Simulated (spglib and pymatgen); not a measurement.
Consider the following.

```yaml
crystal:
  lattice:
    - [4.31050, -9.12504, 0.00000]
    - [4.31050, 9.12504, 0.00000]
    - [0.00000, 0.00000, 8.78081]
  atoms:
    - { symbol: Al, position: [0.81453, 0.18547, 0.25000] }
    - { symbol: Al, position: [0.18547, 0.81453, 0.75000] }
    - { symbol: Nb, position: [0.60951, 0.39049, 0.25000] }
    - { symbol: Nb, position: [0.39049, 0.60951, 0.75000] }
    - { symbol: Br, position: [0.52135, 0.06083, 0.25000] }
    - { symbol: Br, position: [0.47865, 0.93917, 0.75000] }
    - { symbol: Br, position: [0.06083, 0.52135, 0.75000] }
    - { symbol: Br, position: [0.93917, 0.47865, 0.25000] }
    - { symbol: Br, position: [0.63134, 0.36866, 0.97148] }
    - { symbol: Br, position: [0.36866, 0.63134, 0.02852] }
    - { symbol: Br, position: [0.36866, 0.63134, 0.47148] }
    - { symbol: Br, position: [0.63134, 0.36866, 0.52852] }
    - { symbol: Br, position: [0.30995, 0.25729, 0.25000] }
    - { symbol: Br, position: [0.69005, 0.74271, 0.75000] }
    - { symbol: Br, position: [0.25729, 0.30995, 0.75000] }
    - { symbol: Br, position: [0.74271, 0.69005, 0.25000] }
    - { symbol: Br, position: [0.88211, 0.11789, 0.46610] }
    - { symbol: Br, position: [0.11789, 0.88211, 0.53390] }
    - { symbol: Br, position: [0.11789, 0.88211, 0.96610] }
    - { symbol: Br, position: [0.88211, 0.11789, 0.03390] }
```

Task: Determine the space group and list the independent atoms.

Result: Orthorhombic, point group mmm, Pearson symbol oS40; the primitive cell holds 20 atoms. Sites, in one of the equivalent choices of origin:

Space group Cmcm (No. 63); a = 8.621 Å, b = 18.250 Å, c = 8.781 Å, α = 90.00°, β = 90.00°, γ = 90.00°

| atom | site | symmetry | x | y | z |
|---|---|---|---|---|---|
| Al | 4c | m2m | 0.0000 | 0.1855 | 0.2500 |
| Nb | 4c | m2m | 0.0000 | 0.3905 | 0.2500 |
| Br | 8g | ..m | 0.2089 | 0.2697 | 0.2500 |
| Br | 8f | m.. | 0.0000 | 0.6313 | 0.0285 |
| Br | 8g | ..m | 0.2164 | 0.4737 | 0.2500 |
| Br | 8f | m.. | 0.0000 | 0.1179 | 0.0339 |

Structure: Materials Project mp-1105368, relaxed with DFT. Worked out with spglib and pymatgen to 0.01 Å.
